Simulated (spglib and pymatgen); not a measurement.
Simulated powder pattern, Cu Kα1, λ = 1.54056 Å (kinematic, ideal powder, no thermal factors, no anomalous dispersion; the 14 strongest lines at most, above 1 %, up to 2θ = 90°):

| 2θ (°) | I/Imax (%) |
|---|---|
| 13.13 | 77 |
| 26.32 | 75 |
| 34.19 | 73 |
| 35.13 | 100 |
| 36.78 | 25 |
| 36.87 | 87 |
| 46.36 | 29 |
| 51.79 | 20 |
| 54.45 | 17 |
| 60.65 | 36 |
| 64.13 | 30 |
| 65.89 | 20 |
| 72.03 | 13 |
| 74.25 | 12 |

### Question
Pick the candidate that matches the pattern.
A. LiCa2NiN2, Pmmm (No. 47), a = 3.5273 Å, b = 3.9137 Å, c = 6.7349 Å, α = β = γ = 90.00°
B. CaNiBN, P4/nmm, origin choice 1 (No. 129), a = b = 3.5353 Å, c = 7.6242 Å, α = β = γ = 90.00°
C. Li4Ca3(SiN3)2, C2/m (No. 12), a = 5.8192 Å, b = 9.7549 Å, c = 5.9988 Å, α = γ = 90.00°, β = 90.49°
D. Li3CaMnN3, R-3, hexagonal axes (No. 148), a = b = 5.7529 Å, c = 18.6239 Å, α = β = 90.00°, γ = 120.00°

### Answer
A, LiCa2NiN2, Pmmm (No. 47), a = 3.5273 Å, b = 3.9137 Å, c = 6.7349 Å, α = β = γ = 90.00°

Other candidates: CaNiBN, DFT-relaxed, Materials Project mp-1079500; Li3CaMnN3, DFT-relaxed, Materials Project mp-569112; Li4Ca3(SiN3)2, DFT-relaxed, Materials Project mp-567219.

Structure: Materials Project mp-1222441, relaxed with DFT. By spglib and pymatgen, symprec 0.01 Å.
